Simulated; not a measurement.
Output of an unnamed-code run (abridged):

```
WARN dft: RAYON_NUM_THREADS=1 ignored (pool sized by the plan → 1); use --threads N
scf.n_bands auto-derived: 97 (N_el = 157.0; filled up to band 79; 95 by the electrons, moments and atoms)
Pseudopotentials: kind: paw
Pseudopotential: Hf, paw, valence charge 26
Pseudopotential: B, paw, valence charge 3
Pseudopotential: Ir, paw, valence charge 17
Crystal: 9 atoms, lattice volume = 128.582 Å³
Basis set: ecut = 420 eV, 2507 PW (Γ), exchange–correlation on 54×54×108 points (8 copies of the dense FFT grid, shifted against one another)
Bands: 97, of which v1, the nominal top of the filled ones, is band 79 counted from 1 (78 counted from 0)
Symmetry: 16 space group operations
Space group: P4/mmm (ITA 123), of the structure as read, at distance tolerance 5.0e-5 Å
k-points: 12 of 75
PAW frozen core: Hf, regenerated for the run's functional, and the local potential with it
PAW frozen core: B, regenerated for the run's functional, and the local potential with it
PAW frozen core: Ir, regenerated for the run's functional, and the local potential with it
Initial density: superposition of atomic densities (neutral atoms: chi_scale 0, normalization atom), corrected by the library's trained network
Initial wavefunctions: pseudopotential atomic-orbital guess
Eigensolver: davidson
Functional: x = pbesol(κ = 0.804, μ = 0.12345679012345678), c = pbesol(β = 0.046)
SCF iter   1: F=—  HF=-102149.768382 eV  |F-HF|=—  |Δ(HF+E_count)|=         —  Δρ=6.29e-3  dr2=7.22e-2  ethr=1.77e-3  ⟨swp⟩=5.1  Hψ=3701  notcnv=0  defer=17
all-band conjugate gradients solve this SCF's bands
preconditioner: auto → Kerker (q_TF=auto, 2.821 Å⁻¹)
SCF iter   2: F=—  HF=-102149.764732 eV  |F-HF|=—  |Δ(HF+E_count)|=   3.65e-3  Δρ=3.69e-3  dr2=3.05e-2  ethr=4.60e-5  ⟨swp⟩=1.8  Hψ=1362  notcnv=0  defer=17
SCF iter   3: F=—  HF=-102149.759972 eV  |F-HF|=—  |Δ(HF+E_count)|=   4.76e-3  Δρ=7.14e-4  dr2=1.24e-3  ethr=1.94e-5  ⟨swp⟩=2.0  Hψ=1463  notcnv=0  defer=17
SCF iter   4: F=—  HF=-102149.759720 eV  |F-HF|=—  |Δ(HF+E_count)|=   2.53e-4  Δρ=3.67e-4  dr2=4.62e-4  ethr=7.90e-7  ⟨swp⟩=2.0  Hψ=1746  notcnv=0  defer=17
SCF iter   5: F=—  HF=-102149.759486 eV  |F-HF|=—  |Δ(HF+E_count)|=   2.34e-4  Δρ=1.35e-4  dr2=4.79e-5  ethr=2.94e-7  ⟨swp⟩=2.0  Hψ=1993  notcnv=0  defer=17
SCF iter   6: F=—  HF=-102149.759470 eV  |F-HF|=—  |Δ(HF+E_count)|=   1.52e-5  Δρ=4.87e-5  dr2=1.12e-5  ethr=3.05e-8  ⟨swp⟩=1.0  Hψ=1141  notcnv=0  defer=17
SCF iter   7: F=—  HF=-102149.759469 eV  |F-HF|=—  |Δ(HF+E_count)|=   1.25e-6  Δρ=1.51e-5  dr2=1.45e-6  ethr=7.15e-9  ⟨swp⟩=1.1  Hψ=1142  notcnv=0  defer=17
SCF iter   8: F=-102149.759469 eV  HF=-102149.759469 eV  |F-HF|=3.41e-8  |Δ(HF+E_count)|=   2.04e-7  Δρ=3.95e-6  dr2=4.38e-8  ethr=6.37e-11  ⟨swp⟩=7.2  Hψ=4654  notcnv=0
SCF 1 converged in 8 iterations: F = -102149.759469 eV  dr2 = 4.38e-8
SCF converged after 8 iterations
Free energy (F): -102149.759469 eV
Harris-Foulkes:  -102149.759469 eV  (|F-HF|=3.41e-8)
Internal energy: -102149.542598 eV  (E = F + TS)
E sigma→0 (E₀):  -102149.651034 eV
Entropy (-TS):   -0.216870 eV (-24.097 meV/atom)
Fermi energy:    24.235038 eV
--- Per-component energies (eV) ---
  E_band       = -279.176733
  E_kinetic    = 4649.210785
  E_local      = -16271.951110  (includes V_loc(G=0)·N_el)
  E_nonlocal   = -2007.536718
  E_hartree    = 7151.197678
  E_xc         = -2233.091424
  E_vxc        = -2376.909369  (∫ρ·V_xc dr)
  E_paw        = -68224.551490  (= ΣΔE_a)
  E_vpaw       = 1425.611931  (= ΣTr[D̂ρ^β])
  E_aug_tail   = 0.000372  (compensation charges beyond the density's cutoff)
  E_ewald      = -25216.929296
  E_core_change = 4.108603  (= ΣΔE_core)
  E_smearing   = -0.216870  (= −TS)
  E_closure    = -0.000000  (closes the sum)
  Σ components = -102149.759469   (vs F -102149.759469, Δ=0.00e0)
--- Forces (eV/Å), atoms counted from 1 ---
  atom   1  Hf     0.00000000     0.00000000     0.21228503
  atom   2  Hf     0.00000000     0.00000000    -0.21228503
  atom   3  B      0.00000000    -0.00000000     0.00000000
  atom   4  Ir     0.00000000     0.00000000     0.00000000
  atom   5  Ir     0.00000000    -0.00000000     0.00000000
  atom   6  Ir     0.00000000    -0.00000000     0.00000000
  atom   7  Ir     0.00000000     0.00000000     0.00000000
  atom   8  Ir     0.00000000     0.00000000    -0.16373483
  atom   9  Ir     0.00000000     0.00000000     0.16373483
  max |Σ_I F_I| component: 5.55e-17 eV/Å
--- Stress (GPa, compression-positive) ---
        3.427185       0.000000       0.000000
        0.000000       3.427185       0.000000
        0.000000       0.000000       2.571097
  P = ⅓ Tr σ = 3.1418 GPa (31.418 kbar)
  The stress holds the Pulay correction. Without it, at fixed plane waves, as pw.x and ABINIT print it: P = 3.0538 GPa
--- Band table (eV; the first three rows and the last of 12) ---
  k-point 0: bands = ["-68.3347", "-68.3113", "-68.0707", "-68.0687", "-67.9449", "-67.9255", "-37.6033", "-37.6032", "-25.6386", "-25.6386", "-25.2428", "-25.1340", "-25.0494", "-25.0494", "-25.0093", "-25.0045", "-24.9972", "-24.9972", "-24.8592", [...]
  k-point 1: bands = ["-68.3347", "-68.3113", "-68.0711", "-68.0684", "-67.9449", "-67.9255", "-37.6034", "-37.6031", "-25.6385", "-25.6385", "-25.2257", "-25.1667", "-25.0494", "-25.0494", "-25.0093", "-24.9999", "-24.9999", "-24.9849", "-24.8535", [...]
  k-point 2: bands = ["-68.3324", "-68.3135", "-68.0704", "-68.0687", "-67.9433", "-67.9275", "-37.6034", "-37.6029", "-25.6336", "-25.6302", "-25.2275", "-25.1502", "-25.0583", "-25.0582", "-25.0354", "-25.0056", "-24.9820", "-24.9545", "-24.8791", [...]
  k-point 11: bands = ["-68.3240", "-68.3217", "-68.0689", "-68.0686", "-67.9371", "-67.9353", "-37.6033", "-37.6016", "-25.7724", "-25.4626", "-25.2349", "-25.2034", "-25.1152", "-25.0712", "-25.0679", "-24.9535", "-24.9451", "-24.9445", [...]
```

The structure:

```xyz
9
Lattice="4.0370 0.0000 0.0000 0.0000 4.0370 0.0000 0.0000 0.0000 7.8898" Properties=species:S:1:pos:R:3 pbc="T T T"
Hf     0.0000     0.0000     5.8087
Hf     0.0000     0.0000     2.0811
B      2.0185     2.0185     0.0000
Ir     0.0000     2.0185     0.0000
Ir     2.0185     0.0000     0.0000
Ir     0.0000     2.0185     3.9449
Ir     2.0185     0.0000     3.9449
Ir     2.0185     2.0185     5.8327
Ir     2.0185     2.0185     2.0571
```

Problem. Reconstruct the input of this run.

Solution. Other spellings and defaults could give the same log, and not every line can be read from it. The input that was run (DFT, PBEsol, plane waves, default PAW files made with PBE):

Input for a build of the unnamed code from before 0.2:
```yaml
crystal:
  lattice:
    - [4.03698400, 0.00000000, 0.00000000]
    - [0.00000000, 4.03698400, 0.00000000]
    - [0.00000000, 0.00000000, 7.88978600]
  atoms:
    - { symbol: Hf, position_ang: [0.00000000, 0.00000000, 5.80869715] }
    - { symbol: Hf, position_ang: [0.00000000, 0.00000000, 2.08108885] }
    - { symbol: B, position_ang: [2.01849200, 2.01849200, 0.00000000] }
    - { symbol: Ir, position_ang: [0.00000000, 2.01849200, 0.00000000] }
    - { symbol: Ir, position_ang: [2.01849200, 0.00000000, 0.00000000] }
    - { symbol: Ir, position_ang: [0.00000000, 2.01849200, 3.94489300] }
    - { symbol: Ir, position_ang: [2.01849200, 0.00000000, 3.94489300] }
    - { symbol: Ir, position_ang: [2.01849200, 2.01849200, 5.83268210] }
    - { symbol: Ir, position_ang: [2.01849200, 2.01849200, 2.05710390] }
basis:
  ecutwfc: 420.0
kpoints:
  mp_grid: { grid: [5, 5, 3] }
hamiltonian:
  xc: pbesol
  pseudopotentials: { kind: paw }
scf:
  occupations: { method: fermi_dirac, width: 0.136 }
output:
  forces: true
  eigenvalues: true
  stress: true
```

The starting cell comes from a database of computed structures (which also holds hypothetical and non-ambient phases and stackings), without a prior relaxation at this level. Its lattice was rescaled by a random factor within 2.5 % of one. Spin-orbit coupling is off. Spin polarisation is off. With a pressure of about 3 GPa the cell is away from its equilibrium volume at this level. The unnamed code's pressure includes its estimate of the finite-basis (Pulay) stress.

The unnamed code is an electronic-structure program.
